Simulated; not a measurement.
# Ge(111) with GeH3 on 25 % of the top atoms and H on the rest: bands and core levels, part 3 of 3

Aim: core-level components, unfolded bands and work function of Ge(111) with GeH3 on 25 % of the top atoms and H on the rest.

DFT, PBE, plane-wave PAW, default files, scalar-relativistic.

So far, gap on the k-mesh (eV): step 2 (relaxation) 0.591.

## (3) Layer-resolved bands, DOS and potential (continued)

From the valence-band maximum. The planar mean, electrostatic potential by z:

| z (Å) | planar mean, electrostatic potential (eV) |
| --- | --- |
| 0 | 4.33 |
| 1 | 4.34 |
| 2 | 4.34 |
| 3 | 4.34 |
| 4 | 4.34 |
| 5 | 4.34 |
| 6 | 4.20 |
| 7 | 1.97 |
| 8 | -2.57 |
| 9 | -9.48 |
| 10 | -1.70 |
| 11 | 0.395 |
| 12 | -8.62 |
| 13 | -4.89 |
| 14 | 1.97 |
| 15 | -6.38 |
| 16 | -7.53 |
| 17 | 1.80 |
| 18 | 2.03 |
| 19 | 1.44 |
| 20 | 4.16 |
| 21 | 4.32 |
| 22 | 4.33 |
| 23 | 4.33 |
| 24 | 4.33 |
| 25 | 4.33 |

Shapes are the site's partial DOS without matrix elements, which overweights lines from ligand s bands. The intensity by emission energy less the core level's binding energy, zero at the valence-band maximum; read off at these points; values in % of the unpolarised maximum:

| emission energy less the core level's binding energy (eV) | Ge K-beta valence | Ge K-beta valence, E along x | Ge K-beta valence, E along y | Ge K-beta valence, E along z | Ge L3-N1 |
| --- | --- | --- | --- | --- | --- |
| -26.0 | 0.625 | 0.629 | 0.629 | 0.616 | 0.554 |
| -25.0 | 0.766 | 0.774 | 0.774 | 0.751 | 0.773 |
| -24.0 | 0.835 | 0.843 | 0.843 | 0.818 | 0.866 |
| -23.0 | 0.819 | 0.825 | 0.825 | 0.807 | 0.789 |
| -22.0 | 0.843 | 0.848 | 0.848 | 0.834 | 0.836 |
| -21.0 | 0.918 | 0.923 | 0.923 | 0.909 | 0.959 |
| -20.0 | 1.03 | 1.04 | 1.04 | 1.02 | 1.14 |
| -19.0 | 1.19 | 1.20 | 1.20 | 1.17 | 1.40 |
| -18.0 | 1.40 | 1.41 | 1.41 | 1.37 | 1.77 |
| -17.0 | 1.68 | 1.70 | 1.70 | 1.65 | 2.32 |
| -16.0 | 2.08 | 2.11 | 2.11 | 2.03 | 3.20 |
| -15.0 | 2.68 | 2.73 | 2.73 | 2.59 | 4.75 |
| -14.0 | 3.68 | 3.76 | 3.76 | 3.51 | 8.01 |
| -13.0 | 5.55 | 5.72 | 5.72 | 5.21 | 17.2 |
| -12.0 | 9.20 | 9.58 | 9.58 | 8.43 | 45.2 |
| -11.0 | 14.4 | 15.1 | 15.1 | 12.9 | 82.6 |
| -10.0 | 18.3 | 19.3 | 19.3 | 16.4 | 98.9 |
| -9.0 | 20.3 | 20.9 | 20.9 | 19.0 | 73.8 |
| -8.0 | 24.7 | 24.4 | 24.4 | 25.2 | 66.9 |
| -7.0 | 29.7 | 28.4 | 28.4 | 32.5 | 68.0 |
| -6.0 | 32.7 | 30.8 | 30.8 | 36.5 | 41.2 |
| -5.0 | 46.3 | 44.0 | 44.0 | 50.8 | 23.7 |
| -4.0 | 75.9 | 72.4 | 72.4 | 82.9 | 19.7 |
| -3.0 | 97.0 | 94.8 | 94.8 | 101 | 15.9 |
| -2.7 | 99.6 | 98.0 | 98.0 | 103 | 15.3 |
| -2.5 | 99.9 | 98.8 | 98.8 | 102 | 14.5 |
| -2.0 | 95.1 | 94.9 | 94.9 | 95.7 | 11.6 |
| -1.0 | 65.3 | 68.1 | 68.1 | 59.7 | 5.04 |
| 0.0 | 33.7 | 36.9 | 36.9 | 27.2 | 2.48 |
| 1.0 | 16.7 | 18.0 | 18.0 | 14.2 | 1.69 |

Sums over each group's atoms; left-over states aren't shared out by site. Site centres, by row:

| group | element | shell | occupied states | centre of occupied part (eV) | centre up to the window's top (eV) |
| --- | --- | --- | --- | --- | --- |
| adsorbate | Ge | 4s | 1.193 | -9.582 | -6.134 |
| adsorbate | Ge | 4p | 2.559 | -4.007 | -1.183 |
| adsorbate | Ge | 3d | 9.994 | -24.39 | -24.38 |
| adsorbate | H | 1s | 6.197 | -5.258 | -2.563 |
| layer 1 | Ge | 4s | 5.139 | -8.851 | -5.618 |
| layer 1 | Ge | 4p | 10.62 | -3.895 | -1.131 |
| layer 1 | Ge | 3d | 39.98 | -24.42 | -24.41 |
| layer 2 | Ge | 4s | 5.259 | -8.667 | -5.571 |
| layer 2 | Ge | 4p | 10.68 | -3.862 | -1.108 |
| layer 2 | Ge | 3d | 39.99 | -24.44 | -24.43 |
| layer 3 | Ge | 4s | 5.292 | -8.606 | -5.732 |
| layer 3 | Ge | 4p | 10.65 | -3.872 | -1.182 |
| layer 3 | Ge | 3d | 39.99 | -24.45 | -24.45 |
| middle | Ge | 4s | 5.289 | -8.611 | -5.722 |
| middle | Ge | 4p | 10.66 | -3.872 | -1.151 |
| middle | Ge | 3d | 39.99 | -24.45 | -24.45 |
| other layers | Ge | 4s | 10.35 | -8.782 | -5.564 |
| other layers | Ge | 4p | 21.26 | -3.865 | -1.108 |
| other layers | Ge | 3d | 79.97 | -24.41 | -24.41 |
| other layers | H | 1s | 4.107 | -5.234 | -2.413 |

Window up to 4.8 eV. Shell moments, by row:

| element | shell | occupied states an atom | centre of occupied part (eV) | rms width of occupied part (eV) | centre up to the window's top (eV) | rms width up to the window's top (eV) |
| --- | --- | --- | --- | --- | --- | --- |
| Ge | 4s | 1.301 | -8.747 | 2.442 | -5.647 | 5.473 |
| Ge | 4p | 2.657 | -3.877 | 2.806 | -1.133 | 4.163 |
| Ge | 3d | 9.996 | -24.43 | 0.483 | -24.42 | 0.6409 |
| H | 1s | 1.03 | -5.248 | 2.843 | -2.502 | 4.721 |

Table of broadened DOS, unweighted empty DOS by E, zero at the valence-band maximum; read off at these points:

E (eV), broadened DOS, unweighted empty DOS (states/eV/cell) and a bar:
```
    -0.97        0.0 
    -0.77        0.0 
    -0.47        0.0 
    -0.27        0.0 
     0.03        0.0 
     0.23        0.1 
     0.53        0.8 #
     0.73        1.8 ##
     1.03        5.4 ######
     1.23        7.7 #########
     1.53        9.9 ###########
     1.73       13.9 ################
     2.03       18.2 #####################
     2.23       16.8 ###################
     2.53       14.0 ################
     2.73       14.9 #################
     3.03       16.2 ##################
     3.23       16.7 ###################
     3.53       22.4 #########################
     3.73       26.1 ##############################
     3.83       26.4 ##############################
     4.03       25.1 ############################
     4.23       25.3 #############################
```

The spectra weight each projected shell by its atomic cross section (Dirac–Hartree–Slater) and angular factor, for linear light with the analyser at 0° from the polarisation. Broadening, on top of any smearing of the DOS itself: a Gaussian of 0.45 eV and a Lorentzian of 0.05 eV plus 0.05 times the binding energy (full widths), Fermi edge at 300 K. Each atom is damped by exp[−depth/(λ cos θ)], θ = 0° from the normal, λ from the universal curve. Curves are cut 10 eV under the photon energy, above any shell that the free atom's threshold puts out of reach, or at the lower edge of the window: 11.2 eV at 21.2 eV, 26.5 eV at 60 eV, 26.5 eV at 100 eV, 26.5 eV at 1486.7 eV and 26.5 eV at 8047.8 eV. Dipole terms alone, which is rough above 3 keV; no background, satellites or final-state effects.

How the area divides among the shells (%):

| shell | 21.2 eV | 60 eV | 100 eV | 1486.7 eV | 8047.8 eV |
| --- | --- | --- | --- | --- | --- |
| Ge 4s | 0.0 | 6.7 | 1.9 | 6.7 | 58.3 |
| Ge 4p | 65.2 | 1.3 | 0.6 | 5.7 | 12.8 |
| Ge 3d | 0.0 | 86.9 | 97.1 | 87.6 | 29.0 |
| H 1s | 34.8 | 5.2 | 0.4 | 0.0 | 0.0 |

Regions along c: top from 16.8 to 23.0 Å, middle from 10.8 to 15.2 Å, bottom from 3.0 to 9.1 Å. The top region begins above the slab's first layer, so it holds the added atoms alone, and the space between regions isn't listed.

States with weight above 0.08 nearest the zero at Γ of the zone, within the window kept, -7.7 to 5.1 eV (levels that the program groups as degenerate share a row):

| E (eV) | weight, total | weight, top | weight, middle | weight, bottom |
| --- | --- | --- | --- | --- |
| -1.28 | 0.94 | 0.14 | 0.34 | 0.20 |
| -0.95 | 2.00 | 0.01 | 1.25 | 0.22 |
| -0.53 | 2.00 | 0.04 | 0.38 | 0.55 |
| 0.00 | 2.00 | 0.03 | 0.99 | 0.40 |
| 0.59 | 1.00 | 0.02 | 0.49 | 0.16 |
| 0.83 | 0.98 | 0.05 | 0.60 | 0.11 |
| 0.92 | 1.00 | 0.03 | 0.15 | 0.35 |
| 2.77 | 0.96 | 0.09 | 0.40 | 0.25 |
| 3.02 | 0.46 | 0.42 | 0.01 | 0.00 |
| 3.12 | 1.95 | 0.06 | 1.00 | 0.31 |

The largest force component on a free atom is 0.024 eV/Å, so the atoms are at rest for these settings too.

## (4) Core holes

XPS shifts tell sites apart. Each chosen atom gets a core hole in a self-consistent pass of its own.

File input.yaml:

```yaml
crystal:
  lattice:
    - [8.004448763, 0.0, 0.0]
    - [4.0022243815, 6.9320559721, 0.0]
    - [0.0, 0.0, 25.7635756781]
  atoms:
    - { symbol: H, position: [0.0014818371, 0.1801720673, 0.7374929508] }
    - { symbol: H, position: [0.8183460956, 0.0014818371, 0.7374929508] }
    - { symbol: H, position: [0.1801720673, 0.8183460956, 0.7374929508] }
    - { symbol: Ge_h, position: [0.0, 0.0, 0.716939516] }
    - { symbol: H, position: [0.4991957491, -0.0001170175, 0.6799554091] }
    - { symbol: H, position: [-0.0001170175, 0.5009212684, 0.6799554091] }
    - { symbol: H, position: [0.5009212684, 0.4991957491, 0.6799554091] }
    - { symbol: Ge_h, position: [0.0, 0.0, 0.6214693631] }
    - { symbol: Ge, position: [0.5000684671, -0.0001014409, 0.6195833391] }
    - { symbol: Ge, position: [-0.0001014409, 0.5000329738, 0.6195833391] }
    - { symbol: Ge, position: [0.5000329738, 0.5000684671, 0.6195833391] }
    - { symbol: Ge, position: [0.8337122717, 0.3324073223, 0.5883298666] }
    - { symbol: Ge, position: [0.3333333333, 0.3333333333, 0.5882160206] }
    - { symbol: Ge, position: [0.833880406, 0.8337122717, 0.5883298666] }
    - { symbol: Ge, position: [0.3324073223, 0.833880406, 0.5883298666] }
    - { symbol: Ge, position: [0.8334599787, 0.333125745, 0.4923275397] }
    - { symbol: Ge, position: [0.3333333333, 0.3333333333, 0.4922853723] }
    - { symbol: Ge, position: [0.8334142763, 0.8334599787, 0.4923275397] }
    - { symbol: Ge, position: [0.333125745, 0.8334142763, 0.4923275397] }
    - { symbol: Ge_h, position: [0.1666964516, 0.1666648198, 0.4594967491] }
    - { symbol: Ge, position: [0.6666387286, 0.1666964516, 0.4594967491] }
    - { symbol: Ge, position: [0.1666648198, 0.6666387286, 0.4594967491] }
    - { symbol: Ge, position: [0.6666666667, 0.6666666667, 0.4595250043] }
    - { symbol: Ge, position: [0.1666666667, 0.1666666667, 0.363573393] }
    - { symbol: Ge, position: [0.6666666667, 0.1666666667, 0.363573393] }
    - { symbol: Ge, position: [0.1666666667, 0.6666666667, 0.363573393] }
    - { symbol: Ge, position: [0.6666666667, 0.6666666667, 0.363573393] }
    - { symbol: Ge, position: [0.0, 0.0, 0.331863873] }
    - { symbol: Ge, position: [0.5, 0.0, 0.331863873] }
    - { symbol: Ge, position: [0.0, 0.5, 0.331863873] }
    - { symbol: Ge, position: [0.5, 0.5, 0.331863873] }
    - { symbol: H, position: [0.0, 0.0, 0.271701416] }
    - { symbol: H, position: [0.5, 0.0, 0.271701416] }
    - { symbol: H, position: [0.0, 0.5, 0.271701416] }
    - { symbol: H, position: [0.5, 0.5, 0.271701416] }
kpoints:
  mp_grid: { grid: [3, 3, 1] }
scf:
  occupations: { method: fermi_dirac, width: 0.02 }
  n_extra_bands: 25
hamiltonian:
  xc: pbe
  pseudopotentials: { kind: paw }
output:
  forces: true
  write_potential: true
  volumetric_format: []
  core_levels:
    shells: { Ge_h: "3d" }
    counted_from: conduction_bottom
    add_spin: false
efield:
  axis: 3
  dipole_correction: true
```

Command:

```console
dft run input.yaml --threads 4 --pin off --max-ram 11264MiB --backend cpu --events-out ev --progress --plain --runs-dir out
```

Numbers of over 12 decimals in the logs are rounded to 6 here.

The log of the run:

```text
[...]
Crystal: 35 atoms, lattice volume = 1429.551 Å³
Basis set: ecut = 420 eV, 27981 PW (Γ), exchange–correlation on 108×108×360 points (8 copies of the dense FFT grid, shifted against one another)
Bands: 205, of which v1, the nominal top of the filled ones, is band 180 counted from 1 (179 counted from 0)
Symmetry: 1 space group operations
[...]
k-points: 5 of 9 (time reversal used)
[...]
SCF iter   1: F=—  HF=-107530.669003 eV  |F-HF|=—  |Δ(HF+E_count)|=         —  Δρ=1.18e-3  dr2=6.92e-2  ethr=1.77e-3  p=-0.042 e·Å  D=-5.34e-3 V/Å  ΔV_dip=0.14 eV  dr2_dipole=1.27e-2  V_vac-E_F(+/−)=4.32/4.18 eV  ⟨swp⟩=6.6  Hψ=3884  notcnv=0  defer=4
[...]
SCF iter   9: F=-107530.652499 eV  HF=-107530.652499 eV  |F-HF|=1.11e-7  |Δ(HF+E_count)|=   1.70e-6  Δρ=1.89e-6  dr2=4.72e-8  ethr=2.78e-11  p=0.005 e·Å  D=6.71e-4 V/Å  ΔV_dip=-0.02 eV  dr2_dipole=4.82e-10  V_vac-E_F(+/−)=4.02/4.04 eV  ⟨swp⟩=13.8  Hψ=7541  notcnv=0
SCF 1 converged in 9 iterations: F = -107530.652499 eV  dr2 = 4.72e-8
[...]
── core hole 1/3: 3d of Ge_h 3 ──
── 3d of Ge_h 3: 30.991 eV over the cell without the hole, in 19 iterations ──
── core hole 2/3: 3d of Ge_h 7 ──
── 3d of Ge_h 7: 30.042 eV over the cell without the hole, in 17 iterations ──
── core hole 3/3: 3d of Ge_h 19 ──
── 3d of Ge_h 19: 30.030 eV over the cell without the hole, in 15 iterations ──
SCF converged after 9 iterations
Free energy (F): -107530.652499 eV
[...]
Internal energy: -107530.652499 eV  (E = F + TS)
E sigma→0 (E₀):  -107530.652499 eV
Entropy (-TS):   -0.000000 eV (-0.000 meV/atom)
Fermi energy:    1.137842 eV
Dipole field:    D = 0.000660 V/Å  (p = 0.005211 e·Å, saw-weighted, corrected)
Work function:   Φ+ = 4.0236 eV   Φ− = 4.0405 eV
[...]
--- Forces (eV/Å), atoms counted from 1 ---
  atom   1  H       -0.00779440    -0.02004263    -0.00053316
  atom   2  H        0.02125456     0.00327112    -0.00053312
  atom   3  H       -0.01346005     0.01677154    -0.00053317
  atom   4  Ge_h     0.00000006     0.00000007     0.00652751
  atom   5  H        0.00085096     0.00541675     0.02250086
  atom   6  H        0.00426542    -0.00344545     0.02250103
  atom   7  H       -0.00511646    -0.00197143     0.02250085
  atom   8  Ge_h    -0.00000004    -0.00000002     0.01477346
  atom   9  Ge      -0.00130514    -0.00585434    -0.02417696
  atom  10  Ge      -0.00441736     0.00405762    -0.02417695
  atom  11  Ge       0.00572255     0.00179672    -0.02417702
  atom  12  Ge       0.00018780    -0.00412396     0.00212719
  atom  13  Ge      -0.00000003    -0.00000009     0.01385041
  atom  14  Ge       0.00347750     0.00222455     0.00212714
  atom  15  Ge      -0.00366525     0.00189948     0.00212720
  atom  16  Ge       0.00056001     0.00278332     0.01437621
  atom  17  Ge       0.00000013     0.00000021     0.01833763
  atom  18  Ge      -0.00269034    -0.00090664     0.01437629
  atom  19  Ge       0.00213020    -0.00187690     0.01437623
  atom  20  Ge_h    -0.00297238    -0.00207231    -0.02156160
  atom  21  Ge       0.00328093    -0.00153783    -0.02156166
  atom  22  Ge      -0.00030854     0.00361023    -0.02156156
  atom  23  Ge      -0.00000000    -0.00000009    -0.00439517
  atom  24  Ge       0.00120841     0.00058637    -0.05461269
  atom  25  Ge      -0.00111190     0.00075373    -0.05461259
  atom  26  Ge      -0.00009649    -0.00133988    -0.05461244
  atom  27  Ge      -0.00000008    -0.00000024    -0.05269766
  atom  28  Ge       0.00000005     0.00000015     0.14208890
  atom  29  Ge      -0.00011762     0.00279715     0.14098230
  atom  30  Ge       0.00248104    -0.00129682     0.14098230
  atom  31  Ge      -0.00236352    -0.00150040     0.14098233
  atom  32  H        0.00000005     0.00000013    -0.09285445
  atom  33  H        0.00016444    -0.00021435    -0.09430592
  atom  34  H       -0.00026796    -0.00003529    -0.09430581
  atom  35  H        0.00010349     0.00024960    -0.09430581
  max |Σ_I F_I| component: 2.01e-5 eV/Å
--- Band table (eV; the first three rows and the last of 5) ---
  k-point 0: bands = [... 176 lower, 0.3101, 0.3101, 0.8356, 0.8356, 1.4263, 1.6647, 1.7572, 1.8434, ... 21 higher]
  k-point 1: bands = [... 176 lower, -0.4186, -0.3355, -0.2112, 0.3710, 2.0594, 2.1416, 2.5368, 2.5806, ... 21 higher]
  k-point 2: bands = [... 176 lower, -0.4186, -0.3355, -0.2112, 0.3710, 2.0594, 2.1416, 2.5368, 2.5806, ... 21 higher]
  k-point 4: bands = [... 176 lower, -1.2072, -0.4925, -0.4695, -0.3869, 3.0393, 3.0693, 3.0863, 3.1560, ... 21 higher]
--- Core levels from the conduction bottom, as differences alone (as output.core_levels.counted_from types it; a hole's nearest image at 8.0 Å) ---
  the holes have no spin, as output.core_levels.add_spin types it
  atom         alike  shell      binding/eV   shift/eV difference/eV images/eV   SCF
  Ge_h 3           1     3d               –     +0.000        30.991         –    19
  Ge_h 7           1     3d               –     -0.949        30.042         –    17
  Ge_h 19          1     3d               –     -0.961        30.030         –    15
  the dataset of Ge_h with a 3d hole: scattering error 0.012 eV; free atom: scalar-relativistic, large and small components
  the two lines of Ge_h's 3d: 3d3/2 +0.329 eV and 3d5/2 -0.219 eV off its levels, 2 : 3 in strength
```

The job ended after 6.1 min (4 threads of Arm Neoverse V1, shared host; peak memory 5.4 GiB; 24 min of CPU time).

This step gave:

```yaml
symmetry_operations: 1
ionisation_potential_upper_face: 4.326 eV
```

Each level is the free energy with the hole less that without it. The electron stays in the lowest empty state, so these are excitation energies, not binding energies. The hole's nearest image is 8.0 Å away, and the holes carry no spin, so absolute levels are rough.

| atom | region | shell | level (eV) | shift (eV) | j lines (eV) | doubts |
| --- | --- | --- | --- | --- | --- | --- |
| Ge4 | adsorbate | 3d | 30.99 | +0.96 | 31.32 / 30.77 | - |
| Ge8 | layer 1 | 3d | 30.04 | +0.01 | 30.37 / 29.82 | - |
| Ge20 | middle | 3d | 30.03 | +0.00 | 30.36 / 29.81 | - |

Levels of p, d and f shells are means over their two j lines, weighted by degeneracy; the splitting comes from the atom's own solve. Shifts count from the last listed atom of each element. With the electron kept in the cell, its attraction to the hole differs by site and enters these shifts.

The Ge 3d lines of the listed atoms alone (other atoms of the cell aren't counted), as Gaussians 0.5 eV wide, no depth weighting. The intensity by Ge 3d level; read off at these points:

Ge 3d level (eV), intensity (%) and a bar:
```
    28.80          0 
    29.00          0 
    29.20          1 
    29.40         14 ####
    29.60         58 #################
    29.80         99 ##############################
    29.84        100 ##############################
    30.00         82 #########################
    30.20         68 #####################
    30.40         77 #######################
    30.60         71 #####################
    30.80         58 #################
    31.00         39 ############
    31.20         34 ##########
    31.40         31 #########
    31.60         14 ####
    31.80          3 #
    32.00          0 
    32.20          0
```

## (5) Outcome

```yaml
ionisation_potential: 4.33 eV
electron_affinity_kohn_sham: 3.73 eV
ge_core_shifts_among_the_listed_atoms_from_the_last_listed_one: +0.00 to +0.96 eV
```

The valence top of Ge(111) with GeH3 on 25 % of the top atoms and H on the rest lies 4.33 eV below the vacuum and the lowest empty level 3.73 eV. Only the strongest levels a point were stored, too few to count surface states. Core shifts: Ge +0.00 to +0.96 eV. Among the sites run, the most bound Ge 3d level is that of Ge4 (adsorbate), bonded to 3 H and 1 Ge; the least bound, 0.96 eV shallower, that of Ge20 (middle), bonded to 4 Ge. These are excitation energies with the electron kept in the cell, so its attraction to the hole, which differs by site, enters the order. At 21.2 eV the valence spectrum has its highest listed peaks within 10.8 eV at 2.9 eV (Ge 4p) and 4.1 eV (H 1s). At 1486.7 eV the valence spectrum has its highest listed peaks within 13 eV at 2.1 eV (Ge 4p), 2.3 eV (Ge 4p), 2.9 eV (Ge 4p), 7.4 eV (Ge 4s) and 10.2 eV (Ge 4s), and the deeper Ge 3d line at 24.4 eV is higher still (without the spin–orbit splitting that a measurement shows). The shell named is the one with most of the intensity, cross sections included, not always the one with most states there. In the main run, from 1486.7 eV towards hard X-rays the Ge 4s share grows by 52 points, as its cross section falls more slowly with photon energy than those of the shells it gains on. Semilocal functionals put filled localised shells such as Ge 3d too near the top of the filled states. The spectra rest on a 3×3×1 mesh, so closely spaced maxima can be ripples of the mesh. The slab's own atoms span 7.5 Å, so bulk bands appear as a few quantum-well levels, and states of the two faces can mix. The affinity uses the Kohn–Sham gap, which is too small, so the true affinity is lower and the true ionisation potential usually higher.

[Logs are printed without paths, hosts, clocks, repeated set-up lines and the standing remarks that a program may print on its own settings, such as how far it seeks lower states.]

[Hosts, paths, dates, database ids (printed as entryN), source tags and the programs' standing remarks are cut or masked in the printed files.]

[Maps of the electrostatic potential energy from the program leave out the sawtooth potential of an applied field or a dipole correction, so their vacuum need not be flat; work functions include it.]
